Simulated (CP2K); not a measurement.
Band structure of ZrCu5 (P1, 6 atoms in the cell).

```xyz
6
Lattice="4.8247 0.0000 0.0000 2.4123 4.1783 0.0000 2.4123 1.3928 3.9393" Properties=species:S:1:pos:R:3 pbc="T T T"
Zr     0.0590    -0.0310    -0.0447
Cu     7.1961     4.1747     2.9535
Cu     4.7366     4.2893     1.4695
Cu     3.7165     2.0841     1.5099
Cu     5.9794     2.1596     1.5168
Cu     4.8480     2.6436     3.4282
```

Computed with LDA (Pade form), GPW, DZVP-MOLOPT-SR-GTH basis, GTH-PADE potentials (GTH_POTENTIALS) (CP2K).

Settings: CUTOFF = 600 Ry; REL_CUTOFF = 40 Ry; SMEAR/METHOD = GAUSSIAN; SIGMA = 0.05 eV; KPOINTS/SCHEME = MONKHORST-PACK 4 4 4; GAMMA_CENTERED = T; XC_FUNCTIONAL = PADE; Zr/BASIS_SET = DZVP-MOLOPT-SR-GTH; Zr/POTENTIAL = GTH-PADE-q12; Cu/BASIS_SET = DZVP-MOLOPT-SR-GTH; Cu/POTENTIAL = GTH-PADE-q11; METHOD = GPW; EPS_DEFAULT = 1e-10; EXTRAPOLATION = USE_GUESS.

The starting cell comes from a database of computed structures (which also holds hypothetical and non-ambient phases and stackings), without a prior relaxation at this level. Its atoms were displaced at random from the sites of space group no. 216. Spin polarisation is off. Values carry the incompleteness of an atom-centred basis.

Levels in eV from the Fermi level, bands 30 to 35:
| point | 30 | 31 | 32 | 33 | 34 | 35 |
|---|---|---|---|---|---|---|
| Γ | -1.62 | -1.12 | -1.00 | -0.78 | -0.09 | 0.36 |
| X | -2.23 | -2.16 | -1.61 | -0.01 | 0.08 | 0.66 |
| W | -2.04 | -2.00 | -1.79 | -1.45 | 0.63 | 1.31 |
| K | -2.16 | -2.09 | -1.85 | -0.57 | 0.02 | 1.48 |
| L | -2.32 | -1.68 | -0.47 | -0.35 | 0.04 | 1.35 |
| U | -2.19 | -2.10 | -1.81 | -0.55 | -0.06 | 1.47 |

Bands cross the Fermi level along this path, so the cell is metallic at this level.

Higher empty bands are left out: an atom-centred basis made for the valence describes them poorly.
